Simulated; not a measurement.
Unnamed-code run on a (001) slab of TiN (cut from a parent of space group no. 225; 8 atoms in the cell): self-consistent single point.

Method of the run: PBEsol, default PAW files made with PBE (plane waves; the unnamed code).

```yaml
crystal:
  lattice:
    - [3.01312, 0.00000, 0.00000]
    - [-3.01312, 3.01312, 0.00000]
    - [0.00000, 0.00000, 20.39181]
  atoms:
    - { symbol: N, position: [0.00000, 0.50000, 0.44776] }
    - { symbol: N, position: [0.00000, 0.00000, 0.34327] }
    - { symbol: N, position: [0.00000, 0.50000, 0.65673] }
    - { symbol: N, position: [0.00000, 0.00000, 0.55224] }
    - { symbol: Ti, position: [0.00000, 0.00000, 0.44776] }
    - { symbol: Ti, position: [0.00000, 0.50000, 0.34327] }
    - { symbol: Ti, position: [0.00000, 0.00000, 0.65673] }
    - { symbol: Ti, position: [0.00000, 0.50000, 0.55224] }
```

Reference input (self-consistent single point, DFT, PBEsol, plane waves, default PAW files made with PBE): basis.ecutwfc = 30.9 Ry; kpoints.mp_grid.grid = 12 12 1; hamiltonian.xc = pbesol; hamiltonian.pseudopotentials = {kind: paw} (the program's default PAW files); scf.occupations.method = fermi_dirac; scf.occupations.width = 0.0073 Ry. This run's input differs from it in these lines:

Input for the unnamed code:
```diff
@@ -15,3 +15,3 @@
 basis:
-  ecutwfc: 30.9 Ry
+  ecutwfc: 61.7 Ry
 kpoints:
```

Output, abridged:

```
SCF iter   1: F=—  HF=-11422.703881 eV  |F-HF|=—  |Δ(HF+E_count)|=         —  Δρ=1.05e-2  dr2=3.92e-1  ethr=1.77e-3  ⟨swp⟩=6.7  Hψ=5208  notcnv=0
all-band conjugate gradients solve this SCF's bands
preconditioner: auto → LDOS
SCF iter   2: F=—  HF=-11422.675948 eV  |F-HF|=—  |Δ(HF+E_count)|=   2.79e-2  Δρ=7.07e-3  dr2=7.98e-2  ethr=5.76e-4  ⟨swp⟩=2.1  Hψ=2131  notcnv=0
   [... lines left out ...]
SCF iter   5: F=—  HF=-11422.658232 eV  |F-HF|=—  |Δ(HF+E_count)|=   1.04e-5  Δρ=7.23e-5  dr2=3.17e-5  ethr=4.37e-7  ⟨swp⟩=2.2  Hψ=1670  notcnv=0
SCF iter   6: F=—  HF=-11422.658087 eV  |F-HF|=—  |Δ(HF+E_count)|=   1.45e-4  Δρ=3.94e-5  dr2=6.89e-6  ethr=4.67e-8  ⟨swp⟩=2.6  Hψ=2046  notcnv=0
SCF iter   7: F=—  HF=-11422.658087 eV  |F-HF|=—  |Δ(HF+E_count)|=   3.94e-7  Δρ=2.49e-5  dr2=1.28e-6  ethr=1.01e-8  ⟨swp⟩=2.2  Hψ=1760  notcnv=0
SCF iter   8: F=-11422.658086 eV  HF=-11422.658087 eV  |F-HF|=2.33e-8  |Δ(HF+E_count)|=   2.33e-7  Δρ=3.30e-6  dr2=4.78e-8  ethr=1.47e-10  ⟨swp⟩=7.8  Hψ=6161  notcnv=0
SCF 1 converged in 8 iterations: F = -11422.658086 eV  dr2 = 4.78e-8
Free energy (F): -11422.658086 eV
Internal energy: -11422.495231 eV  (E = F + TS)
E sigma→0 (E₀):  -11422.576659 eV
Entropy (-TS):   -0.162855 eV (-20.357 meV/atom)
Fermi energy:    5.450052 eV
--- Forces (eV/Å), atoms counted from 1 ---
  atom   1  N      0.00000000     0.00000000    -0.74235221
  atom   2  N     -0.00000000     0.00000000    -0.85423197
  atom   3  N      0.00000000     0.00000000     0.85423197
  atom   4  N     -0.00000000     0.00000000     0.74235221
  atom   5  Ti     0.00000000     0.00000000    -0.09141323
  atom   6  Ti    -0.00000000     0.00000000     2.18133277
  atom   7  Ti     0.00000000     0.00000000    -2.18133277
  atom   8  Ti    -0.00000000     0.00000000     0.09141323
--- Stress (GPa, compression-positive) ---
       -9.093419       0.000000      -0.000000
        0.000000      -9.093419      -0.000000
       -0.000000      -0.000000      -5.803774
  P = ⅓ Tr σ = -7.9969 GPa (-79.969 kbar)
  The stress holds the Pulay correction. Without it, at fixed plane waves, as pw.x and ABINIT print it: P = -7.9999 GPa
```

The run converged in 8 iterations. Against the reference run the free energy drops by 3.4 meV/atom and the largest force stays at 2.181 eV/Å.

The starting cell has typed, rounded lattice constants, without a prior relaxation at this level. The slab is cut from that crystal, and its faces are unrelaxed. Its lattice was rescaled by up to half a per cent. Spin polarisation is off, so a magnetic state, if there is one, cannot be reached. Forces in this geometry exceed 1 eV/Å.

Cost on one core of a shared machine: roughly 40 s.
